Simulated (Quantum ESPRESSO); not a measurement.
Field gradients of Cs$_{3}$YI$_{6}$ from the PAW reconstruction of the field gradient on a scalar-relativistic PBE ground state (a modified build of Quantum ESPRESSO, JTH datasets), 20 Ha, k-mesh 3×3×3 through Γ:

```
CELL_PARAMETERS angstrom
      0.00000     6.66883     6.66883
      6.66883     0.00000     6.66883
      6.66883     6.66883     0.00000
ATOMIC_POSITIONS crystal
  Cs 0.75000 0.75000 0.75000
  Cs 0.25000 0.25000 0.25000
  Cs 0.50000 0.50000 0.50000
  Y  0.00000 0.00000 0.00000
  I  0.77288 0.22712 0.22712
  I  0.22712 0.77288 0.77288
  I  0.22712 0.77288 0.22712
  I  0.77288 0.22712 0.77288
  I  0.22712 0.22712 0.77288
  I  0.77288 0.77288 0.22712
```
The cell comes from the Materials Project (a computed structure). It is Cs3YI6 in Fm-3m; whether this form has been observed was not checked. Stability against distortions was not tested. The run has no spin polarisation.

Vzz is the sum of three terms, each taken along its main axis: the smooth valence density, the ions (nucleus and frozen core) with the augmentation charges of all other spheres, and the all-electron minus smooth density in the atom's own sphere. The split hangs on the datasets.  Cores are frozen. I had no test against all-electron runs. Spin–orbit coupling is left out, a limit on I.

```
site                         smooth valence density  ions and other spheres  own sphere  Vzz (a.u.)
---------------------------  ----------------------  ----------------------  ----------  ----------
I (atoms 5, 6, 7, 8, 9, 10)                  -0.152                   0.166           ?           ?
```

Q: Complete the blanks.

A: 
- I (atoms 5, 6, 7, 8, 9, 10), own sphere: 1.380
- I (atoms 5, 6, 7, 8, 9, 10), Vzz (a.u.): 1.395
